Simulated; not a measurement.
## Se on Ni(111): change of the work function

How does Se on the fcc site change the work function of Ni(111) as the layer fills?

Method: plane-wave DFT, PBE, built-in PAW.

Report form: the programs' logs are mostly left out.

**1. Starting point**

The cell holds 4 atoms: 4 Ni. Its edges and angles: a = 2.489 Å, b = 2.489 Å, c = 24.097 Å, α = 90.0°, β = 90.0°, γ = 60.0°. Vacuum lies along c.

**2. The clean slab**

The bare slab comes first, as the zero from which every change is counted. The two lowest layers are held at bulk places and the upper ones relax. The dipole correction removes the false field that a one-sided slab makes across the periodic vacuum, so each face gets a flat vacuum level of its own.

input.yaml reads:

```yaml
crystal:
  lattice:
    - [2.4890158698, 0.0, 0.0]
    - [1.2445079349, 2.1555509736, 0.0]
    - [0.0, 0.0, 24.0968188426]
  atoms:
    - { symbol: Ni, position: [0.0, 0.0, 0.3734932839], spin: 0.7 }
    - { symbol: Ni, position: [0.3333333333, 0.3333333333, 0.4578310946], spin: 0.7 }
    - { symbol: Ni, position: [0.6666666667, 0.6666666667, 0.5421689054], spin: 0.7 }
    - { symbol: Ni, position: [0.0, 0.0, 0.6265067161], spin: 0.7 }
magnetization:
  spin_polarized: true
kpoints:
  mp_grid: { grid: [12, 12, 1] }
hamiltonian:
  xc: pbe
scf:
  occupations: { method: fermi_dirac, width: 0.1 }
  convergence: { dr2_threshold: 1.0e-08 }
efield:
  axis: 3
  dipole_correction: true
  ramp_position: 0.97
  ramp_width: 0.06
relax:
  f_tol: 0.02
  max_steps: 60
  constraints: [{ sites: [0, 1] }]
output:
  write_potential: true
  write_density: true
  volumetric_format: npy
```

On the command line:

```bash
> dft run input.yaml --threads 4 --pin off --max-ram 16384MiB --backend cpu --events-out ev --progress --plain --runs-dir out
```

Wall time 22 s (4 threads of Arm Neoverse V2, shared host); peak memory 0.53 GiB.

The steps of the relaxation:

| step | energy less that of the first step (eV) | largest force component (eV/Å) |
| --- | --- | --- |
| 1 | 0.0000 | 0.1468 |
| 2 | -0.0014 | 0.0868 |
| 3 | -0.0021 | 0.0025 |

Forces are held to the 6 operations that the run works with; a distortion that breaks them can't arise in this run.

The atoms that moved most (Å):

| atom | dx | dy | dz | length |
| --- | --- | --- | --- | --- |
| Ni4 | 0.000 | 0.000 | -0.034 | 0.034 |
| Ni3 | 0.000 | 0.000 | -0.007 | 0.007 |

The relaxed structure:

```cif
data_structure
_symmetry_space_group_name_H-M 'P 1'
_symmetry_Int_Tables_number 1
_cell_length_a 2.4890
_cell_length_b 2.4890
_cell_length_c 24.0968
_cell_angle_alpha 90.000
_cell_angle_beta 90.000
_cell_angle_gamma 60.000
_cell_volume 129.28
loop_
_atom_site_label
_atom_site_type_symbol
_atom_site_fract_x
_atom_site_fract_y
_atom_site_fract_z
_atom_site_occupancy
Ni1 Ni 0.00000 0.00000 0.37349 1
Ni2 Ni 0.33333 0.33333 0.45783 1
Ni3 Ni 0.66667 0.66667 0.54189 1
Ni4 Ni 0.00000 0.00000 0.62510 1
```

Numbers from this step:

```
energy at zero smearing   : -23357.5774 eV
total moment              : 2.660 μB
site moments              : 0.6971, 0.7155, 0.7170, 0.7006 μB
work function, upper face : 5.072 eV
dipole along the normal   : 3.01e-4 e·Å
```

Running mean over 2.032 Å of the planar mean; the ramp of the sawtooth is left out. The electron's electrostatic potential energy less the Fermi level by z:

| z (Å) | electron's electrostatic potential energy less the Fermi level (eV) |
| --- | --- |
| 3.0 | 5.08 |
| 3.5 | 5.08 |
| 4.0 | 5.08 |
| 4.5 | 5.08 |
| 5.0 | 5.08 |
| 5.5 | 5.07 |
| 6.0 | 5.03 |
| 6.5 | 4.90 |
| 7.0 | 4.40 |
| 7.5 | 2.24 |
| 8.0 | -3.19 |
| 8.5 | -8.38 |
| 9.0 | -10.0 |
| 9.5 | -10.3 |
| 10.0 | -10.3 |
| 10.5 | -10.4 |
| 11.0 | -10.4 |
| 11.5 | -10.4 |
| 12.0 | -10.5 |
| 12.5 | -10.5 |
| 13.0 | -10.4 |
| 13.5 | -10.5 |
| 14.0 | -10.6 |
| 14.5 | -10.5 |
| 15.0 | -10.2 |
| 15.5 | -8.78 |
| 16.0 | -3.97 |
| 16.5 | 1.74 |
| 17.0 | 4.26 |
| 17.5 | 4.85 |
| 18.0 | 5.01 |
| 18.5 | 5.06 |
| 19.0 | 5.07 |
| 19.5 | 5.07 |
| 20.0 | 5.07 |
| 20.5 | 5.07 |
| 21.0 | 5.07 |

Site moment by atom:

| atom | site moment (μB) |
| --- | --- |
| Ni1 | 0.697 |
| Ni2 | 0.715 |
| Ni3 | 0.717 |
| Ni4 | 0.701 |

The relaxation took 3 steps and lowered the energy by 0.0021 eV; the largest force on the free atoms ends at 0.0025 eV/Å.

The work function of the upper face is 5.07 eV.

**3. The covered slab, k-mesh 4×4×1, coverage 0.111 ML**

System of this step: Se/Ni(111). The cell holds 37 atoms: 36 Ni and 1 Se. Its edges and angles: a = 7.467 Å, b = 7.467 Å, c = 26.125 Å, α = 90.0°, β = 90.0°, γ = 60.0°. Vacuum lies along c.

The clean slab as it ended is repeated in the plane and the adsorbate is set on one face; the cell's size fixes the coverage, and the k-mesh shrinks with it to keep the sampling density about even. Adsorbate and upper layers relax, since the dipole depends on the height.

input.yaml reads:

```yaml
crystal:
  lattice:
    - [7.4670476093, 0.0, 0.0]
    - [3.7335238046, 6.4666529209, 0.0]
    - [0.0, 0.0, 26.1247875856]
  atoms:
    - { symbol: Ni, position: [0.0, 0.0, 0.3445004087], spin: 0.7 }
    - { symbol: Ni, position: [0.1111111111, 0.1111111111, 0.4222913932], spin: 0.72 }
    - { symbol: Ni, position: [0.2222222222, 0.2222222222, 0.4998236728], spin: 0.72 }
    - { symbol: Ni, position: [0.0, 0.0, 0.5765775555], spin: 0.7 }
    - { symbol: Ni, position: [0.0, 0.3333333333, 0.3445004087], spin: 0.7 }
    - { symbol: Ni, position: [0.1111111111, 0.4444444444, 0.4222913932], spin: 0.72 }
    - { symbol: Ni, position: [0.2222222222, 0.5555555556, 0.4998236728], spin: 0.72 }
    - { symbol: Ni, position: [0.0, 0.3333333333, 0.5765775555], spin: 0.7 }
[... 25 atom lines left out ...]
    - { symbol: Ni, position: [0.7777777778, 0.7777777778, 0.4222913932], spin: 0.72 }
    - { symbol: Ni, position: [0.8888888889, 0.8888888889, 0.4998236728], spin: 0.72 }
    - { symbol: Ni, position: [0.6666666667, 0.6666666667, 0.5765775555], spin: 0.7 }
    - { symbol: Se, position: [0.1111111111, 0.1111111111, 0.6554995913] }
magnetization:
  spin_polarized: true
kpoints:
  mp_grid: { grid: [4, 4, 1] }
hamiltonian:
  xc: pbe
scf:
  occupations: { method: fermi_dirac, width: 0.1 }
  convergence: { dr2_threshold: 1.0e-08 }
efield:
  axis: 3
  dipole_correction: true
  ramp_position: 0.97
  ramp_width: 0.06
relax:
  f_tol: 0.02
  max_steps: 60
  constraints:
    - { sites: [0, 1, 4, 5, 8, 9, 12, 13, 16, 17, 20, 21, 24, 25, 28, 29, 32, 33] }
output:
  write_potential: true
  write_density: true
  volumetric_format: npy
```

Elapsed: 22 min, on 4 threads; peak memory 10 GiB; 87 min of CPU time.

Relaxation path:

| step | energy less that of the first step (eV) | largest force component (eV/Å) |
| --- | --- | --- |
| 1 | 0.0000 | 2.5359 |
| 2 | -0.4058 | 1.1132 |
| 3 | -0.4913 | 0.3410 |
| 4 | -0.5013 | 0.0241 |
| 5 | -0.5017 | 0.0058 |

The run keeps the 6 symmetry operations that it works with, so distortions that break them were not tested.

The atoms that moved most (Å):

| atom | dx | dy | dz | length |
| --- | --- | --- | --- | --- |
| Se37 | 0.000 | 0.000 | -0.289 | 0.289 |
| Ni4 | -0.046 | -0.027 | 0.048 | 0.072 |
| Ni8 | 0.000 | 0.054 | 0.048 | 0.072 |
| Ni16 | 0.046 | -0.027 | 0.048 | 0.072 |
| Ni24 | 0.000 | -0.019 | 0.004 | 0.020 |
| Ni32 | -0.017 | 0.010 | 0.004 | 0.020 |
| Ni20 | 0.017 | 0.010 | 0.004 | 0.020 |
| Ni28 | 0.000 | -0.006 | -0.015 | 0.016 |

The relaxed structure:

```
Ni Se
1.0
     7.46705    0.00000    0.00000
     3.73352    6.46665    0.00000
     0.00000    0.00000   26.12479
Ni Se
36 1
Direct
  0.00000 0.00000 0.34450
  0.11111 0.11111 0.42229
  0.22180 0.22180 0.49996
  0.99586 0.99586 0.57840
  0.00000 0.33333 0.34450
  0.11111 0.44444 0.42229
  0.22231 0.55551 0.49982
  0.99586 0.34161 0.57840
  0.00000 0.66667 0.34450
  0.11111 0.77778 0.42229
  0.22180 0.88973 0.49996
  0.99911 0.66711 0.57602
  0.33333 0.00000 0.34450
  0.44444 0.11111 0.42229
  0.55551 0.22231 0.49982
  0.34161 0.99586 0.57840
  0.33333 0.33333 0.34450
  0.44444 0.44444 0.42229
  0.55551 0.55551 0.49982
  0.33482 0.33482 0.57672
  0.33333 0.66667 0.34450
  0.44444 0.77778 0.42229
  0.55513 0.88910 0.49976
  0.33482 0.66369 0.57672
  0.66667 0.00000 0.34450
  0.77778 0.11111 0.42229
  0.88973 0.22180 0.49996
  0.66711 0.99911 0.57602
  0.66667 0.33333 0.34450
  0.77778 0.44444 0.42229
  0.88910 0.55513 0.49976
  0.66369 0.33482 0.57672
  0.66667 0.66667 0.34450
  0.77778 0.77778 0.42229
  0.88910 0.88910 0.49976
  0.66711 0.66711 0.57602
  0.11111 0.11111 0.64442
```

This step gave:

```
energy at zero smearing        : -215689.2976 eV
total moment                   : 23.45 μB
work function, upper face      : 4.995 eV
work function, lower face      : 5.071 eV
dipole along the normal        : 0.02041 e·Å
step between the vacuum levels : -0.07647 eV
```

Running mean over 2.032 Å of the planar mean; the ramp of the sawtooth is left out. Table of electron's electrostatic potential energy less the Fermi level by z:

| z (Å) | electron's electrostatic potential energy less the Fermi level (eV) |
| --- | --- |
| 3.5 | 5.07 |
| 4.0 | 5.07 |
| 4.5 | 5.07 |
| 5.0 | 5.07 |
| 5.5 | 5.06 |
| 6.0 | 5.02 |
| 6.5 | 4.89 |
| 7.0 | 4.38 |
| 7.5 | 2.24 |
| 8.0 | -3.19 |
| 8.5 | -8.36 |
| 9.0 | -10.1 |
| 9.5 | -10.3 |
| 10.0 | -10.3 |
| 10.5 | -10.4 |
| 11.0 | -10.4 |
| 11.5 | -10.4 |
| 12.0 | -10.5 |
| 12.5 | -10.4 |
| 13.0 | -10.4 |
| 13.5 | -10.5 |
| 14.0 | -10.5 |
| 14.5 | -10.4 |
| 15.0 | -10.3 |
| 15.5 | -9.29 |
| 16.0 | -4.98 |
| 16.5 | 0.363 |
| 17.0 | 2.89 |
| 17.5 | 3.75 |
| 18.0 | 4.31 |
| 18.5 | 4.74 |
| 19.0 | 4.94 |
| 19.5 | 4.98 |
| 20.0 | 4.99 |
| 20.5 | 4.99 |
| 21.0 | 4.99 |
| 21.5 | 4.99 |
| 22.0 | 4.99 |
| 22.5 | 4.99 |
| 23.0 | 4.99 |

Site moment by element, in μB:

| element | atoms | mean | spread (r.m.s.) | least | largest |
| --- | --- | --- | --- | --- | --- |
| Ni | 36 | 0.689 | 0.067 | 0.476 | 0.741 |
| Se | 1 | 0.046 | 0.000 | 0.046 | 0.046 |

The atoms farthest from the mean of their element:

| atom | x, y, z (Å) | site moment (μB) |
| --- | --- | --- |
| Ni16 | 2.54, -0.03, 15.11 | 0.476 |
| Ni4 | -0.05, -0.03, 15.11 | 0.476 |
| Ni8 | 1.24, 2.21, 15.11 | 0.476 |
| Ni2 | 1.24, 0.72, 11.03 | 0.741 |
| Ni36 | 7.47, 4.31, 15.05 | 0.735 |
| Ni12 | 2.48, 4.31, 15.05 | 0.735 |
| Ni28 | 4.98, -0.01, 15.05 | 0.735 |
| Ni18 | 4.98, 2.87, 11.03 | 0.727 |

The relaxation took 5 steps and lowered the energy by 0.50 eV; the largest force on the free atoms ends at 0.0058 eV/Å.

The covered face has 4.99 eV, -0.08 eV against the clean one; the bare back face has moved by -0.01 eV, a measure of how thin the slab is.

(Continued in part 2 of 2.)

[Logs are printed without paths, hosts, clocks, repeated set-up lines and the standing remarks that a program may print on its own settings, such as how far it seeks lower states.]

[Hosts, paths, dates, database ids (printed as entryN), source tags and the programs' standing remarks are cut or masked in the printed files.]

[Maps of the electrostatic potential energy from the program leave out the sawtooth potential of an applied field or a dipole correction, so their vacuum need not be flat; planar profiles and work functions include it.]
